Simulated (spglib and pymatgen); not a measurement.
A powder of PrCdPd is hexagonal.

Simulated powder pattern, Cu Kα, λ = 1.54184 Å (kinematic, ideal powder, no thermal factors, no anomalous dispersion; the 18 strongest lines at most, above 1 %, up to 2θ = 90°):

| 2θ (°) | I/Imax (%) |
|---|---|
| 31.95 | 100 |
| 34.73 | 92 |
| 35.54 | 50 |
| 40.50 | 36 |
| 42.10 | 28 |
| 44.49 | 27 |
| 49.16 | 11 |
| 54.39 | 16 |
| 58.19 | 23 |
| 61.72 | 20 |
| 63.83 | 5.7 |
| 65.00 | 30 |
| 68.32 | 6.6 |
| 68.45 | 7.8 |
| 74.02 | 8.5 |
| 74.76 | 7.6 |
| 75.60 | 9.0 |
| 81.12 | 5.7 |

Question: What lattice and cell parameters give these lines?

Answer: Centring P, a = 7.716 Å, b = 7.716 Å, c = 4.073 Å, α = 90.00°, β = 90.00°, γ = 120.00°. Lines: 31.95° (1 1 -2 1), 34.73° (2 0 -2 1), 35.54° (2 1 -3 0), 40.50° (3 0 -3 0), 42.10° (2 1 -3 1), 44.49° (0002), 49.16° (3 1 -4 0), 54.39° (3 1 -4 1), 58.19° (2 1 -3 2), 61.72° (3 0 -3 2), 63.83° (4 1 -5 0), 65.00° (3 2 -5 1), 68.32° (4 1 -5 1), 68.45° (3 1 -4 2), 74.02° (1 1 -2 3), 74.76° (5 0 -5 1), 75.60° (2 0 -2 3), 81.12° (4 1 -5 2). The structure behind the pattern has space group P-62m (No. 189); the lines alone need not fix it.

Structure: Materials Project mp-571641, relaxed with DFT. Analysis: spglib and pymatgen, 0.01 Å.
